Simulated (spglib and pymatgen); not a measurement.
Space group Ibam (No. 72); a = 7.4298 Å, b = 9.3106 Å, c = 4.9326 Å, α = β = γ = 90.00°

```json
[
 {"atom": "Lu", "site": "8j", "symmetry": "..m", "x": "0.1542", "y": "0.3543", "z": "0.0000"},
 {"atom": "Fe", "site": "4a", "symmetry": "222", "x": "0.0000", "y": "0.0000", "z": "0.2500"},
 {"atom": "C", "site": "8j", "symmetry": "..m", "x": "0.3420", "y": "0.1304", "z": "0.0000"},
 {"atom": "C", "site": "8j", "symmetry": "..m", "x": "0.1685", "y": "0.0778", "z": "0.0000"}
]
```

Do the factor-group analysis of the Γ-point phonons.

Point group mmm, 14 atoms in the primitive cell, 42 modes. Γ = 6Ag + 7B1g + 4B2g + 4B3g + 3Au + 4B1u + 7B2u + 7B3u. Acoustic: B1u + B2u + B3u. IR active: 3B1u + 6B2u + 6B3u. Raman active: 6Ag + 7B1g + 4B2g + 4B3g. Silent: 3Au. (Labels as in phonopy's character tables, standard setting.)

Coordinates from mp-1104515 of the Materials Project (computed, not measured). By spglib and pymatgen, symprec 0.01 Å.
